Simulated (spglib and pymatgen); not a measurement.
## MnRe(PbO3)2 in Fm-3m

Space group Fm-3m (No. 225); a = b = c = 8.1610 Å, α = β = γ = 90.00°

```
atom  site  symmetry       x       y       z
----  ----  --------  ------  ------  ------
Mn      4b      m-3m  0.5000  0.5000  0.5000
Re      4a      m-3m  0.0000  0.0000  0.0000
Pb      8c      -43m  0.2500  0.2500  0.2500
O      24e      4m.m  0.0000  0.0000  0.2364
```

**Question.** Expand the sites to the full conventional cell.

**Answer.** 40 atoms, in fractional coordinates:

| atom | x | y | z |
|---|---|---|---|
| Mn | 0.0000 | 0.0000 | 0.5000 |
| Mn | 0.0000 | 0.5000 | 0.0000 |
| Mn | 0.5000 | 0.0000 | 0.0000 |
| Mn | 0.5000 | 0.5000 | 0.5000 |
| Re | 0.0000 | 0.0000 | 0.0000 |
| Re | 0.0000 | 0.5000 | 0.5000 |
| Re | 0.5000 | 0.0000 | 0.5000 |
| Re | 0.5000 | 0.5000 | 0.0000 |
| Pb | 0.2500 | 0.2500 | 0.2500 |
| Pb | 0.2500 | 0.2500 | 0.7500 |
| Pb | 0.2500 | 0.7500 | 0.2500 |
| Pb | 0.2500 | 0.7500 | 0.7500 |
| Pb | 0.7500 | 0.2500 | 0.2500 |
| Pb | 0.7500 | 0.2500 | 0.7500 |
| Pb | 0.7500 | 0.7500 | 0.2500 |
| Pb | 0.7500 | 0.7500 | 0.7500 |
| O | 0.0000 | 0.0000 | 0.2364 |
| O | 0.0000 | 0.0000 | 0.7636 |
| O | 0.0000 | 0.2364 | 0.0000 |
| O | 0.0000 | 0.2636 | 0.5000 |
| O | 0.0000 | 0.5000 | 0.2636 |
| O | 0.0000 | 0.5000 | 0.7364 |
| O | 0.0000 | 0.7364 | 0.5000 |
| O | 0.0000 | 0.7636 | 0.0000 |
| O | 0.2364 | 0.0000 | 0.0000 |
| O | 0.2364 | 0.5000 | 0.5000 |
| O | 0.2636 | 0.0000 | 0.5000 |
| O | 0.2636 | 0.5000 | 0.0000 |
| O | 0.5000 | 0.0000 | 0.2636 |
| O | 0.5000 | 0.0000 | 0.7364 |
| O | 0.5000 | 0.2364 | 0.5000 |
| O | 0.5000 | 0.2636 | 0.0000 |
| O | 0.5000 | 0.5000 | 0.2364 |
| O | 0.5000 | 0.5000 | 0.7636 |
| O | 0.5000 | 0.7364 | 0.0000 |
| O | 0.5000 | 0.7636 | 0.5000 |
| O | 0.7364 | 0.0000 | 0.5000 |
| O | 0.7364 | 0.5000 | 0.0000 |
| O | 0.7636 | 0.0000 | 0.0000 |
| O | 0.7636 | 0.5000 | 0.5000 |

The structure is the DFT-relaxed one (GGA, GGA+U or r2SCAN) of Materials Project entry mp-1084762. Analysis: spglib and pymatgen, 0.01 Å.
